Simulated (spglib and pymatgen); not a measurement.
**Cr2GaC structure problem**

A powder of Cr₂GaC is hexagonal.

Simulated powder pattern, Fe Kα, λ = 1.93735 Å (kinematic, ideal powder, no thermal factors, no anomalous dispersion; the 18 strongest lines at most, above 1 %, up to 2θ = 90°):

```json
[
 {"2θ (°)": "36.35", "I/Imax (%)": "1.3"},
 {"2θ (°)": "46.33", "I/Imax (%)": "21"},
 {"2θ (°)": "47.28", "I/Imax (%)": "1.6"},
 {"2θ (°)": "50.07", "I/Imax (%)": "2.4"},
 {"2θ (°)": "54.48", "I/Imax (%)": "100"},
 {"2θ (°)": "55.80", "I/Imax (%)": "18"},
 {"2θ (°)": "67.27", "I/Imax (%)": "1.3"},
 {"2θ (°)": "75.37", "I/Imax (%)": "15"},
 {"2θ (°)": "85.90", "I/Imax (%)": "20"}
]
```

Q: Index the lines and give the lattice centring and cell parameters.

A: Centring P, a = 2.843 Å, b = 2.843 Å, c = 12.421 Å, α = 90.00°, β = 90.00°, γ = 120.00°. Lines: 36.35° (0004), 46.33° (1 0 -1 0), 47.28° (1 0 -1 1), 50.07° (1 0 -1 2), 54.48° (1 0 -1 3), 55.80° (0006), 67.27° (1 0 -1 5), 75.37° (1 0 -1 6), 85.90° (1 1 -2 0). The structure behind the pattern has space group P6₃/mmc (No. 194); the lines alone need not fix it.

Structure: Materials Project mp-20197, relaxed with DFT. (spglib and pymatgen; tolerance 0.01 Å.)
